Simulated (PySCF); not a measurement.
The scaffold SiH2(OH)-X carries different groups X. All species are isolated molecules in the gas phase. One relaxed conformer stands for each flexible species; it need not be the lowest. Strings in code marks are SMILES.

Level of theory: B3LYP-D3(BJ)/def2-TZVP // PBE0-D4/def2-TZVP run with PySCF. B3LYP has the VWN-RPA correlation part, as in Gaussian. Delta-SCF ions had no search for a lower state. Excitations are Tamm–Dancoff values on a coarser integration grid. The basis has no diffuse functions, so Rydberg states are missing or too high.

```
species                                                                           vertical ionisation energy (Delta-SCF) (eV)  HOMO (eV)  S1 excitation (TDA) (eV)  S1–T1 gap (TDA) (eV)
--------------------------------------------------------------------------------  -------------------------------------------  ---------  ------------------------  --------------------
X = isopropyl (`C(C)(C)[SiH2]O` (C–C–Si–O torsion -179°, C–Si–O–H torsion -78°))                                         9.74      -7.59                      6.65                  0.25
X = chloro (`O[SiH2]Cl` (H–O–Si–Cl torsion 61°))                                                                            ?      -8.65                      7.43                     ?
X = bromo (`[SiH2](O)Br` (H–O–Si–Br torsion 58°))                                                                       10.71      -8.16                      6.93                  0.24
X = hydroxy (`O[SiH2]O` (H–O–Si–O torsion -66°, O–Si–O–H torsion -66°))                                                 11.29          ?                      7.71                  0.35
X = formyl (`O=C[SiH2]O` (O–C–Si–O torsion 0°, C–Si–O–H torsion 0°))                                                     9.83      -7.19                      3.38                     ?
X = borono                                                                                                              10.24      -7.86                         ?                     ?
```

### Question
What belongs in the gaps?

### Answer

- X = chloro (`O[SiH2]Cl` (H–O–Si–Cl torsion 61°)), vertical ionisation energy (Delta-SCF) (eV): 11.17
- X = chloro (`O[SiH2]Cl` (H–O–Si–Cl torsion 61°)), S1–T1 gap (TDA) (eV): 0.29
- X = hydroxy (`O[SiH2]O` (H–O–Si–O torsion -66°, O–Si–O–H torsion -66°)), HOMO (eV): -8.68
- X = formyl (`O=C[SiH2]O` (O–C–Si–O torsion 0°, C–Si–O–H torsion 0°)), S1–T1 gap (TDA) (eV): 0.74
- X = borono, S1 excitation (TDA) (eV): 6.52
- X = borono, S1–T1 gap (TDA) (eV): 1.12
